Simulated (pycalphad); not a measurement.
Source of the numbers: pycalphad with the COST 507 light-alloy database (1999); pressure 1 atm. The database dates from 1999; later assessments differ in places, in temperatures and in the compounds included.

Molar enthalpy of Zn-0.43Sn (at.%) in equilibrium (SER reference):

```csv
T (°C),H (kJ/mol),phases
577,23.13,liquid
537,21.88,liquid
497,20.62,liquid
457,19.37,liquid
437,18.75,liquid
417,16.75,liquid + hcp (Zn)
377,9.76,hcp (Zn) + liquid
337,8.51,hcp (Zn) + liquid
297,7.35,hcp (Zn) + liquid
257,6.21,hcp (Zn) + liquid
217,5.10,hcp (Zn) + liquid
197,4.51,hcp (Zn) + bct (Sn)
177,3.97,hcp (Zn) + bct (Sn)
137,2.90,hcp (Zn) + bct (Sn)
97,1.85,hcp (Zn) + bct (Sn)
57,0.81,hcp (Zn) + bct (Sn)
```

Cooling from 437 °C to 197 °C, across the freezing range, releases 14.2 kJ/mol, or 217 J/g. The slope is 31 J/(mol K) in the liquid and 27 J/(mol K) just below the solidus, where it includes any heat of precipitation. Liquidus 417 °C, solidus 199 °C. Changes were sought between steps of 20 K, so a narrower field can be missed.
